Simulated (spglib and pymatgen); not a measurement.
A powder of K₂GaAgF₆ is cubic.

Simulated powder pattern, Ag Kα, λ = 0.560885 Å (kinematic, ideal powder, no thermal factors, no anomalous dispersion; the 18 strongest lines at most, above 1 %, up to 2θ = 30°):

| 2θ (°) | I/Imax (%) |
|---|---|
| 6.41 | 1.1 |
| 7.41 | 45 |
| 10.48 | 100 |
| 12.30 | 5.0 |
| 14.84 | 51 |
| 16.18 | 5.6 |
| 16.61 | 21 |
| 18.21 | 41 |
| 19.32 | 1.9 |
| 21.05 | 32 |
| 22.35 | 10 |
| 23.57 | 23 |
| 25.86 | 9.9 |
| 26.93 | 5.5 |
| 27.97 | 24 |
| 28.72 | 2.2 |
| 29.94 | 4.3 |

Task: What lattice and cell parameters give these lines?

Result: With 1/d² = (h² + k² + l²)/a², the values of sin²θ stand in the ratios 3 : 4 : 8 : 11 : 16 : 19 : 20 : 24 : 27 : 32 : 36 : 40 : 48 : 52 : 56 : 59 : 64. Centring F, a = b = c = 8.6840 Å, α = β = γ = 90.00°. Lines: 6.41° (111), 7.41° (200), 10.48° (220), 12.30° (311), 14.84° (400), 16.18° (331), 16.61° (420), 18.21° (422), 19.32° (333)+(511), 21.05° (440), 22.35° (442)+(600), 23.57° (620), 25.86° (444), 26.93° (640), 27.97° (642), 28.72° (731)+(553), 29.94° (800). The structure behind the pattern has space group Fm-3m (No. 225); the lines alone need not fix it.

Structure: Materials Project mp-1112284, relaxed with DFT. (spglib and pymatgen; tolerance 0.01 Å.)
